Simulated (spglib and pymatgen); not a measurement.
# Sr2NbGaO6 structure problem

Given:

```yaml
crystal:
  lattice:
    - [0.00000, 4.00021, 4.00021]
    - [4.00021, 0.00000, 4.00021]
    - [4.00021, 4.00021, 0.00000]
  atoms:
    - { symbol: Sr, position: [0.25000, 0.25000, 0.25000] }
    - { symbol: Sr, position: [0.75000, 0.75000, 0.75000] }
    - { symbol: Nb, position: [0.00000, 0.00000, 0.00000] }
    - { symbol: Ga, position: [0.50000, 0.50000, 0.50000] }
    - { symbol: O, position: [0.74922, 0.25078, 0.25078] }
    - { symbol: O, position: [0.25078, 0.74922, 0.74922] }
    - { symbol: O, position: [0.25078, 0.74922, 0.25078] }
    - { symbol: O, position: [0.74922, 0.25078, 0.74922] }
    - { symbol: O, position: [0.25078, 0.25078, 0.74922] }
    - { symbol: O, position: [0.74922, 0.74922, 0.25078] }
```

Task: Determine the space group and list the independent atoms.

Result: Cubic, point group m-3m, Pearson symbol cF40; the primitive cell holds 10 atoms. Sites, in one of the equivalent choices of origin:

Space group Fm-3m (No. 225); a = b = c = 8.0004 Å, α = β = γ = 90.00°

| atom | site | symmetry | x | y | z |
|---|---|---|---|---|---|
| Sr | 8c | -43m | 0.2500 | 0.2500 | 0.2500 |
| Nb | 4a | m-3m | 0.0000 | 0.0000 | 0.0000 |
| Ga | 4b | m-3m | 0.5000 | 0.5000 | 0.5000 |
| O | 24e | 4m.m | 0.0000 | 0.0000 | 0.2508 |

The structure is the DFT-relaxed one (GGA, GGA+U or r2SCAN) of Materials Project entry mp-1218739. Analysis: spglib and pymatgen, 0.01 Å.
